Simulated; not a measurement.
Unnamed-code run on HfB2 (P6mm, 3 atoms in the cell): self-consistent single point.

Method of the run: PBE, norm-conserving files (source: dft) (plane waves; the unnamed code).

```
CELL_PARAMETERS angstrom
      1.57471    -2.72748     0.00000
      1.57471     2.72748     0.00000
      0.00000     0.00000     3.49044
ATOMIC_POSITIONS crystal
  Hf 0.00000 0.00000 0.01432
  B  0.33333 0.66667 0.50000
  B  0.66667 0.33333 0.50000
```

Reference input (self-consistent single point, DFT, PBE, plane waves, default PAW files): basis.ecutwfc = 420 eV; kpoints.mp_grid.grid = 12 12 10; hamiltonian.xc = pbe; hamiltonian.pseudopotentials = {kind: paw} (the program's default PAW files); scf.occupations.method = gaussian; scf.occupations.width = 0.1 eV. This run's input differs from it in these lines:

Input for the unnamed code:
```diff
@@ -11,3 +11,3 @@
 basis:
-  ecutwfc: 420.0
+  ecutwfc: 1370.0
 kpoints:
@@ -16,3 +16,3 @@
   xc: pbe
-  pseudopotentials: { kind: paw }
+  pseudopotentials: { kind: nc, source: dft }
 scf:
```

Output, abridged:

```
SCF iter   1: F=—  HF=-7405.513384 eV  |F-HF|=—  |Δ(HF+E_count)|=         —  Δρ=5.89e-2  dr2=1.82e0  ethr=3.10e-3  ⟨swp⟩=5.6  Hψ=9948  notcnv=0
all-band conjugate gradients solve this SCF's bands
preconditioner: auto → none
SCF iter   2: F=—  HF=-7405.121163 eV  |F-HF|=—  |Δ(HF+E_count)|=   3.92e-1  Δρ=3.37e-2  dr2=5.84e-1  ethr=3.10e-3  ⟨swp⟩=2.7  Hψ=3755  notcnv=0  defer=1
   [... lines left out ...]
SCF iter   5: F=—  HF=-7404.948108 eV  |F-HF|=—  |Δ(HF+E_count)|=   3.26e-4  Δρ=1.05e-3  dr2=2.81e-4  ethr=5.47e-6  ⟨swp⟩=2.1  Hψ=3433  notcnv=0  defer=1
SCF iter   6: F=—  HF=-7404.948025 eV  |F-HF|=—  |Δ(HF+E_count)|=   8.31e-5  Δρ=3.46e-4  dr2=2.93e-5  ethr=8.79e-7  ⟨swp⟩=2.9  Hψ=4090  notcnv=0  defer=1
SCF iter   7: F=—  HF=-7404.948113 eV  |F-HF|=—  |Δ(HF+E_count)|=   8.81e-5  Δρ=5.70e-5  dr2=6.18e-7  ethr=9.15e-8  ⟨swp⟩=2.1  Hψ=3980  notcnv=0  defer=1
SCF iter   8: F=-7404.948113 eV  HF=-7404.948113 eV  |F-HF|=6.77e-9  |Δ(HF+E_count)|=   1.43e-7  Δρ=1.01e-5  dr2=1.35e-8  ethr=3.13e-10  ⟨swp⟩=8.0  Hψ=12785  notcnv=0
SCF 1 converged in 8 iterations: F = -7404.948113 eV  dr2 = 1.35e-8
Free energy (F): -7404.948113 eV
Internal energy: -7404.946185 eV  (E = F + TS)
E sigma→0 (E₀):  -7404.947149 eV
Entropy (-TS):   -0.001928 eV (-0.643 meV/atom)
Fermi energy:    21.196724 eV
--- Forces (eV/Å), atoms counted from 1 ---
  atom   1  Hf     0.00000000    -0.00000000    -0.75909475
  atom   2  B      0.00000000    -0.00000000     0.37949294
  atom   3  B      0.00000000     0.00000000     0.37949294
--- Stress (GPa, compression-positive) ---
       -0.659457      -0.000000       0.000000
       -0.000000      -0.659457       0.000000
        0.000000       0.000000      -0.165318
  P = ⅓ Tr σ = -0.4947 GPa (-4.947 kbar)
  The stress holds the Pulay correction. Without it, at fixed plane waves, as pw.x and ABINIT print it: P = -0.5316 GPa
```

The run converged in 8 iterations. Against the reference run the pressure goes from -0.60 to -0.49 GPa and the largest force hardly changes (0.757 to 0.759 eV/Å).

The starting cell has typed, rounded lattice constants, without a prior relaxation at this level. Its lattice was rescaled by up to half a per cent. One atom was moved a little off its site on purpose. The unnamed code's pressure includes its estimate of the finite-basis (Pulay) stress.
